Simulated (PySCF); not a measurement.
Gas-phase reaction: GeO + SO2 ⇌ GeS + 3 O

Computed with PySCF and rigid-rotor harmonic-oscillator thermochemistry at 1 bar. † marks an energy on the PBE0/def2-TZVP geometry and frequencies; other levels use their own. MP2 freezes the core. 6-31G* has spherical d functions here. Open shells (unrestricted): O (multiplicity 3, electronic degeneracy 9); the rest are closed-shell singlets. Spin-orbit splitting is ignored; it lowers the true energy and changes the entropy of O. Ge: all electrons, no relativistic terms. MP2 isn't extrapolated to the basis-set limit; its ΔH°(298 K) is 1057.8 kJ in def2-SVP and 1250.0 kJ in def2-TZVPP. The harmonic model lacks anharmonicity and excited electronic states, which grow with temperature; levels with a mode under 35 cm⁻¹ are left out.

| level | ΔE electronic, kJ | ΔH°(298 K), kJ | ΔS°(298 K), J/K | ΔG°(1400 K), kJ |
|---|---|---|---|---|
| HF/6-31G* | 308 | 292 | 250 | -78 |
| HF/def2-TZVP† | 434 | 421 | 249 | 54 |
| M06-2X/def2-TZVP† | 1149 | 1136 | 249 | 768 |
| MP2/def2-TZVPP† | 1263 | 1250 | 249 | 882 |
| PBE0/def2-SVP† | 1027 | 1014 | 249 | 646 |
ΔH° is lowest at HF/6-31G* and highest at MP2/def2-TZVPP†. No reference value is set beside these.
